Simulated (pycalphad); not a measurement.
CALPHAD calculation (pycalphad, COST 507 light-alloy database (1999)), 1 atm. The database dates from 1999; later assessments differ in places, in temperatures and in the compounds included. Phase fractions are per mole of atoms.

**Question.** Give the equilibrium state of Al-37.64Cu (wt.%) at 277 °C.

**Answer.** ALCU_THETA, fraction 0.613, with 53.9 Cu wt.%; fcc, fraction 0.387, with 0.35 Cu wt.%.

Database names, with the compositions (at.%) that they take in these runs: ALCU_THETA: Al 67 Cu 32.
